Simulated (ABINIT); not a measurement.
```
K3InP2
1.0
   -3.79008     7.16960     3.35704
    3.79008    -7.16960     3.35704
    3.79008     7.16960    -3.35704
K In P
6 2 4
Direct
  0.81589   0.79984   0.61573
  0.18411   0.20016   0.38427
  0.68411   0.29984   0.98395
  0.31589   0.70016   0.01605
  0.25000   0.75000   0.50000
  0.75000   0.25000   0.50000
  0.75000   0.75000   0.00000
  0.25000   0.25000   0.00000
  0.40317   0.31059   0.71376
  0.59683   0.68941   0.28624
  0.09683   0.81059   0.90742
  0.90317   0.18941   0.09258
```

Computed with PBEsol, PAW (JTH v2.0 PBE PAW, files made for PBE) (plane waves; ABINIT 10.0.3).

The set-up and first iterations of an ABINIT log for K3InP2 (Ibam, 12 atoms in the cell):

```
 Symmetries : space group Ib a m (# 72); Bravais oI (body-center ortho.)

 -outvars: echo values of preprocessed input variables --------
            acell      1.6586328692E+01  1.6586328692E+01  1.6586328692E+01 Bohr
             ecut      2.40000000E+01 Hartree
           enunit           2
              ixc     -116133
         kptrlatt        3    0    0      0    3    0      0    0    3
          kptrlen      3.80632833E+01
            natom          12
            nband          54
            ngfft          75      75      75
          ngfftdg         108     108     108
             nkpt           8
            nstep         100
             nsym           8
           ntypat           3
        pawecutdg      4.80000000E+01 Hartree
         pawxcdev           0
            rprim     -4.3181380250E-01  8.1685285410E-01  3.8247647600E-01
                       4.3181380250E-01 -8.1685285410E-01  3.8247647600E-01
   [... lines left out ...]
                       4.0317000000E-01  3.1059000004E-01  7.1376000004E-01
                       5.9683000001E-01  6.8940999997E-01  2.8623999996E-01
                       9.6830000007E-02  8.1059000004E-01  9.0742000004E-01
                       9.0317000000E-01  1.8940999997E-01  9.2579999961E-02
            znucl       19.00000   49.00000   15.00000

== DATASET  1 ==================================================================

 Real(R)+Recip(G) space primitive vectors, cartesian coordinates (Bohr,Bohr^-1):
 R(1)= -7.1622057 13.5485899  6.3438805  G(1)=  0.0000000  0.0369042  0.0788161
 R(2)=  7.1622057-13.5485899  6.3438805  G(2)=  0.0698109  0.0000000  0.0788161
 R(3)=  7.1622057 13.5485899 -6.3438805  G(3)=  0.0698109  0.0369042  0.0000000
 Unit cell volume ucvol=  2.4623845E+03 bohr^3
 Angles (23,13,12)=  1.28834552E+02  7.04580359E+01  1.35025668E+02 degrees

 Coarse grid specifications (used for wave-functions):

 getcut: wavevector=  0.0000  0.0000  0.0000  ngfft=  75  75  75
         ecut(hartree)=     24.000   => boxcut(ratio)=   2.02319

 Fine grid specifications (used for densities):

 getcut: wavevector=  0.0000  0.0000  0.0000  ngfft= 108 108 108
         ecut(hartree)=     48.000   => boxcut(ratio)=   2.08783

   1.29789382E+04                                ecore*ucvol(ha*bohr**3)

_setup2: Arith. and geom. avg. npw (full set) are   13828.852   13828.840
--- !BeginCycle
solver: {iscf: 17, nstep: 100, nline: 4, wfoptalg: 10, }
tolerances: {tolvrs: 1.00E-10, }
...

     iter   Etot(hartree)      deltaE(h)  residm     nres2
 ETOT  1  -312.64976950329    -3.126E+02 1.245E-01 1.570E+02
 ETOT  2  -313.78883585948    -1.139E+00 1.580E-02 8.195E+01
 ETOT  3  -313.72479434671     6.404E-02 6.571E-03 2.702E+01
 ETOT  4  -313.69981244233     2.498E-02 3.752E-03 2.524E+00
 ETOT  5  -313.69498118070     4.831E-03 3.076E-03 2.889E-01
```

Task: How does the run end?

Result: The run converged in 26 iterations. Its thresholds were met; that alone does not show that basis and mesh suffice. It ends on: free energy E − TS -8536.08 eV; top of the valence band (on the code's own zero) 3.41 eV; gap on the k-point mesh 0.88 eV; pressure 0.55 GPa; largest force (vector length) 0.188 eV/Å. The log goes on:

```
   [... 17 lines left out ...]
 ETOT 23  -313.69514209597    -7.788E-12 4.307E-06 3.658E-09
 ETOT 24  -313.69514209597    -3.411E-13 1.329E-05 4.444E-10
 ETOT 25  -313.69514209597     5.343E-12 3.011E-06 4.034E-10
 ETOT 26  -313.69514209598    -5.684E-12 9.418E-06 4.566E-11
 At SCF step   26       nres2   =  4.57E-11 < tolvrs=  1.00E-10 =>converged.

 Cartesian components of stress tensor (hartree/bohr^3)
  sigma(1 1)= -1.63357059E-05  sigma(3 2)=  0.00000000E+00
  sigma(2 2)= -1.52564553E-05  sigma(3 1)=  0.00000000E+00
  sigma(3 3)= -2.40483621E-05  sigma(2 1)=  0.00000000E+00

 ----iterations are completed or convergence reached----

 reduced coordinates (array xred) for   12 atoms
       0.815890000007      0.799840000013      0.615730000010
       0.184110000003      0.200159999997      0.384269999990
       0.684110000003      0.299840000013      0.983950000006
       0.315890000007      0.700159999997      0.016049999994
       0.250000000005      0.750000000005      0.500000000000
       0.750000000005      0.250000000005      0.500000000000
       0.750000000005      0.750000000005      0.000000000000
       0.250000000005      0.250000000005      0.000000000000
   [... lines left out ...]
 Fermi (or HOMO) energy (hartree) =   0.12536   Average Vxc (hartree)=  -0.30203
 Fermi (or HOMO) energy (eV) =   3.41128   Average Vxc (eV)=  -8.21861
   [... lines left out ...]
Ewald energy        : -1.97514472921488E+02
psp_core            :  5.27088195950618E+00
local_psp           : -3.24710835142477E+02
total_energy        : -3.13695145973102E+02
total_energy_eV     : -8.53607903209281E+03
...

-Cartesian components of stress tensor (GPa)         [Pressure=  5.4567E-01 GPa]
- sigma(1 1)= -4.80612978E-01  sigma(3 2)=  0.00000000E+00
- sigma(2 2)= -4.48860335E-01  sigma(3 1)=  0.00000000E+00
- sigma(3 3)= -7.07527120E-01  sigma(2 1)=  0.00000000E+00

 Calculation completed.
```

For comparison: a first run was changed to give this one (ecut: 42 Ry → 48 Ry; pawecutdg: 84 Ry → 96 Ry), and from it to this one the free energy falls by 1.2 meV/atom, the pressure moves little (0.52 to 0.55 GPa), the largest force stays at 0.188 eV/Å and the gap on the mesh stays at 0.877 eV.

The starting cell comes from a database of computed structures (which also holds hypothetical and non-ambient phases and stackings), without a prior relaxation at this level. Its lattice was rescaled by a random factor within 2.5 % of one. The potentials were made for another functional than the one used.

The run was DFT, PBEsol, plane waves, PAW (JTH v2.0 PBE PAW, files made for PBE). Main settings of its input:

```
setting                                                          value
----------  ----------------------------------------------------------
pseudos     [K.GGA_PBE-JTH.xml, In.GGA_PBE-JTH.xml, P.GGA_PBE-JTH.xml]
ecut                                                             48 Ry
pawecutdg                                                        96 Ry
pawxcdev                                                             0
ixc                                                            -116133
occopt                                                               1
ngkpt                                                            3 3 3
nshiftk                                                              1
shiftk                                                           0 0 0
potentials                                            JTH v2.0 PBE PAW
nband                                                               54
kptopt                                                               1
```
